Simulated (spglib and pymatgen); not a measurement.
The cell below is in an arbitrary setting: basis, origin, orientation and order of atoms are not standard.

```cif
data_CeCo8Mn4
_chemical_formula_sum 'Ce1 Co8 Mn4'
_space_group_name_H-M_alt 'P 1'
_space_group_IT_number 1
_cell_length_a 13.45533
_cell_length_b 8.38696
_cell_length_c 6.35325
_cell_angle_alpha 48.696
_cell_angle_beta 61.825
_cell_angle_gamma 20.775
loop_
_space_group_symop_operation_xyz
  'x, y, z'
loop_
_atom_site_label
_atom_site_type_symbol
_atom_site_fract_x
_atom_site_fract_y
_atom_site_fract_z
_atom_site_occupancy
Ce1 Ce 0.81077 0.01549 0.40606 1
Co1 Co 0.16829 0.65797 0.04854 1
Co2 Co 0.31077 0.24341 0.90606 1
Co3 Co 0.81077 0.65797 0.40606 1
Co4 Co 0.81077 0.37301 0.40606 1
Co5 Co 0.53869 0.78757 0.67814 1
Co6 Co 0.31077 0.78757 0.90606 1
Co7 Co 0.08285 0.24341 0.13398 1
Co8 Co 0.45325 0.37301 0.76358 1
Mn1 Mn 0.81077 0.51549 0.90606 1
Mn2 Mn 0.31077 0.01549 0.40606 1
Mn3 Mn 0.81077 0.01549 0.90606 1
Mn4 Mn 0.31077 0.51549 0.40606 1
```

Question: Reduce this cell to its standard setting and name the space group.

Answer: Tetragonal, point group 4/mmm, Pearson symbol tI26; the primitive cell holds 13 atoms. Sites, in one of the equivalent choices of origin:

Space group I4/mmm (No. 139); a = b = 8.387 Å, c = 4.558 Å, α = β = γ = 90.00°

```json
[
 {"atom": "Ce", "site": "2a", "symmetry": "4/mmm", "x": "0.0000", "y": "0.0000", "z": "0.0000"},
 {"atom": "Mn", "site": "8f", "symmetry": "..2/m", "x": "0.2500", "y": "0.2500", "z": "0.2500"},
 {"atom": "Co", "site": "8i", "symmetry": "m2m.", "x": "0.0000", "y": "0.3575", "z": "0.0000"},
 {"atom": "Co", "site": "8j", "symmetry": "m2m.", "x": "0.0000", "y": "0.2279", "z": "0.5000"}
]
```

The structure is the DFT-relaxed one (GGA, GGA+U or r2SCAN) of Materials Project entry mp-1104214. By spglib and pymatgen, symprec 0.01 Å.
